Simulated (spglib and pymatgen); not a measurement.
# BaWN$_{3}$ in P2₁/c

Space group P2₁/c (No. 14); a = 7.6449 Å, b = 5.7573 Å, c = 10.2779 Å, α = γ = 90.00°, β = 131.24°

```json
[
 {"atom": "Ba", "site": "4e", "symmetry": "1", "x": "0.2895", "y": "0.2379", "z": "0.1303"},
 {"atom": "W", "site": "4e", "symmetry": "1", "x": "0.8416", "y": "0.2639", "z": "0.1379"},
 {"atom": "N", "site": "4e", "symmetry": "1", "x": "0.1243", "y": "0.4416", "z": "0.2927"},
 {"atom": "N", "site": "4e", "symmetry": "1", "x": "0.5823", "y": "0.4352", "z": "0.0706"},
 {"atom": "N", "site": "4e", "symmetry": "1", "x": "0.2062", "y": "0.7529", "z": "0.0563"}
]
```

Problem. List all atoms of the conventional cell.

Solution. 20 atoms, in fractional coordinates:

```tsv
atom	x	y	z
Ba	0.2895	0.2379	0.1303
Ba	0.2895	0.2621	0.6303
Ba	0.7105	0.7379	0.3697
Ba	0.7105	0.7621	0.8697
W	0.1584	0.7361	0.8621
W	0.1584	0.7639	0.3621
W	0.8416	0.2361	0.6379
W	0.8416	0.2639	0.1379
N	0.1243	0.0584	0.7927
N	0.1243	0.4416	0.2927
N	0.8757	0.5584	0.7073
N	0.8757	0.9416	0.2073
N	0.4177	0.5648	0.9294
N	0.4177	0.9352	0.4294
N	0.5823	0.0648	0.5706
N	0.5823	0.4352	0.0706
N	0.2062	0.7471	0.5563
N	0.2062	0.7529	0.0563
N	0.7938	0.2471	0.9437
N	0.7938	0.2529	0.4437
```

The structure is the DFT-relaxed one (GGA, GGA+U or r2SCAN) of Materials Project entry mp-989622. Worked out with spglib and pymatgen to 0.01 Å.
